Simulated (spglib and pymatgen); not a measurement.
## ZnCoPHO5: one structure

An unreduced description of a crystal follows.

```cif
data_H2Co2O10P2Zn2
_chemical_formula_sum 'Co2 H2 O10 P2 Zn2'
_space_group_name_H-M_alt 'P 1'
_space_group_IT_number 1
_cell_length_a 11.07434
_cell_length_b 5.24227
_cell_length_c 5.54404
_cell_angle_alpha 92.984
_cell_angle_beta 61.854
_cell_angle_gamma 128.013
loop_
_space_group_symop_operation_xyz
  'x, y, z'
loop_
_atom_site_label
_atom_site_type_symbol
_atom_site_fract_x
_atom_site_fract_y
_atom_site_fract_z
_atom_site_occupancy
Co1 Co 0.96362 0.78188 0.38294 1
Co2 Co 0.96362 0.78188 0.88294 1
H1 H 0.68722 0.60578 0.42074 1
H2 H 0.24002 0.95798 0.34514 1
O1 O 0.08192 0.17238 0.03894 1
O2 O 0.32812 0.73558 0.62924 1
O3 O 0.28372 0.72358 0.11584 1
O4 O 0.59912 0.82818 0.13664 1
O5 O 0.64352 0.84018 0.65004 1
O6 O 0.04722 0.60778 0.04984 1
O7 O 0.17992 0.04588 0.44114 1
O8 O 0.88002 0.95598 0.71604 1
O9 O 0.84532 0.39138 0.72694 1
O10 O 0.74732 0.51788 0.32474 1
P1 P 0.18142 0.55578 0.96414 1
P2 P 0.74582 0.00798 0.80174 1
Zn1 Zn 0.59852 0.03298 0.45474 1
Zn2 Zn 0.32872 0.53078 0.31114 1
```

Problem. Find the space group, the conventional cell and the occupied Wyckoff positions.

Solution. Triclinic, point group -1, Pearson symbol aP18; the primitive cell holds 18 atoms. Sites, in one of the equivalent choices of origin:

Space group P-1 (No. 2); a = 5.242 Å, b = 5.544 Å, c = 7.379 Å, α = 94.61°, β = 100.06°, γ = 92.98°

```tsv
atom	site	symmetry	x	y	z
Zn	2i	1	0.6162	0.2067	0.6349
Co	1a	-1	0.0000	0.0000	0.0000
Co	1c	-1	0.0000	0.5000	0.0000
H	2i	1	0.1003	0.2614	0.7236
P	2i	1	0.5561	0.2990	0.2178
O	2i	1	0.6216	0.5530	0.3201
O	2i	1	0.0477	0.7745	0.2163
O	2i	1	0.2722	0.2743	0.1183
O	2i	1	0.5892	0.1108	0.3645
O	2i	1	0.7423	0.2505	0.0836
```

Structure: Materials Project mp-561632, relaxed with DFT. (spglib and pymatgen; tolerance 0.01 Å.)
